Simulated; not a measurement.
A model phase of GeSe₂ is trigonal.

Simulated powder pattern, Co Kα, λ = 1.79026 Å (kinematic, ideal powder, no thermal factors, no anomalous dispersion; the 18 strongest lines at most, above 1 %, up to 2θ = 90°):

| 2θ (°) | I/Imax (%) |
|---|---|
| 14.95 | 72 |
| 30.16 | 6.8 |
| 36.48 | 100 |
| 45.37 | 61 |
| 57.77 | 33 |
| 59.10 | 31 |
| 61.33 | 11 |
| 62.71 | 5.9 |
| 67.77 | 4.0 |
| 71.48 | 14 |
| 72.76 | 5.6 |
| 77.52 | 13 |
| 81.14 | 3.3 |
| 87.31 | 11 |

### Question
Assign Miller indices and find the cell.

### Answer
Centring P, a = b = 3.6303 Å, c = 6.8815 Å, α = β = 90.00°, γ = 120.00°. Lines: 14.95° (0001), 30.16° (0002), 36.48° (0 1 -1 1)+(1 0 -1 1), 45.37° (0 1 -1 2)+(1 0 -1 2), 57.77° (1 0 -1 3), 59.10° (1 1 -2 0), 61.33° (1 1 -2 1), 62.71° (0004), 67.77° (1 1 -2 2), 71.48° (2 0 -2 1)+(0 2 -2 1), 72.76° (1 0 -1 4)+(0 1 -1 4), 77.52° (2 0 -2 2)+(0 2 -2 2), 81.14° (0005), 87.31° (0 2 -2 3). The structure behind the pattern has space group P-3m1 (No. 164); the lines alone need not fix it.

The structure was relaxed: PBE, not spin-polarised, no dispersion term. This is a model phase: the elements were set into a structure type, and it need not exist. Analysis: spglib and pymatgen, 0.01 Å.
